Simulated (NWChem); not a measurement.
C2H7BFN; SMILES CNB(C)F

```xyz
12

B      0.0389     0.5100     0.0000
F      1.3935     0.4810     0.0000
C     -0.6921     1.9086     0.0000
H     -1.7856     1.8357     0.0000
H     -0.3963     2.4988    -0.8774
H     -0.3963     2.4988     0.8774
N     -0.6412    -0.7173     0.0000
C     -0.0414    -2.0429     0.0000
H     -1.6523    -0.7083     0.0000
H     -0.3305    -2.6196    -0.8888
H     -0.3305    -2.6196     0.8888
H      1.0452    -1.9382     0.0000
```
Atoms are numbered in this order, from 1.

All runs: NWChem. Pople sets run with spherical d functions. Structure relaxed at the B3LYP/6-31G* (spherical d) level. Ions are spin-unrestricted doublets at the neutral geometry; other ion states weren't tried. Functional: LC-ωPBE (HJS hole) with 6-31G*; rows give the range parameter ω in 1/bohr.

Q: At which range parameter does −ε(HOMO) equal the ΔSCF ionisation energy (optimal tuning)?

A: about 0.35 per bohr, by linear interpolation in these runs:
```json
[
 {"range parameter (1/bohr)": "0.05", "vertical ionisation energy, ΔSCF (eV)": "9.36", "−ε(HOMO) (eV)": "6.50", "ΔSCF minus −ε(HOMO) (eV)": "2.86"},
 {"range parameter (1/bohr)": "0.20", "vertical ionisation energy, ΔSCF (eV)": "9.52", "−ε(HOMO) (eV)": "8.45", "ΔSCF minus −ε(HOMO) (eV)": "1.07"},
 {"range parameter (1/bohr)": "0.35", "vertical ionisation energy, ΔSCF (eV)": "9.72", "−ε(HOMO) (eV)": "9.73", "ΔSCF minus −ε(HOMO) (eV)": "-0.01"},
 {"range parameter (1/bohr)": "0.60", "vertical ionisation energy, ΔSCF (eV)": "9.89", "−ε(HOMO) (eV)": "10.87", "ΔSCF minus −ε(HOMO) (eV)": "-0.98"},
 {"range parameter (1/bohr)": "0.80", "vertical ionisation energy, ΔSCF (eV)": "9.89", "−ε(HOMO) (eV)": "11.29", "ΔSCF minus −ε(HOMO) (eV)": "-1.40"}
]
```
